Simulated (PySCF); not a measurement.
Input for PySCF: R-BP86/6-31G* on H4Si2 (SMILES [SiH][SiH3]).

```python
from pyscf import gto, scf, dft, mp
from pyscf.data.elements import chemcore

mol = gto.M(
    atom='''
    Si    1.70935129    0.80713305    0.07067411
    Si   -0.57895399    0.10256100   -0.04586989
    H     2.10733848   -0.65966229    0.17700493
    H    -1.55417001    1.21392894   -0.18003522
    H    -0.76202628   -0.80719201   -1.21054607
    H    -0.92153946   -0.65676867    1.18877214
    ''',
    basis='6-31g*',
    cart=True,
    charge=0, spin=0, verbose=3, max_memory=1800)
mf = dft.RKS(mol, xc='b88,p86')
mf.conv_tol = 1e-8
mf.max_cycle = 100
mf.kernel()
if not mf.converged:
    mf = mf.newton().run(mf.mo_coeff, mf.mo_occ)
```

Question: Predict the final total energy.

Answer: -581.3254 hartree.
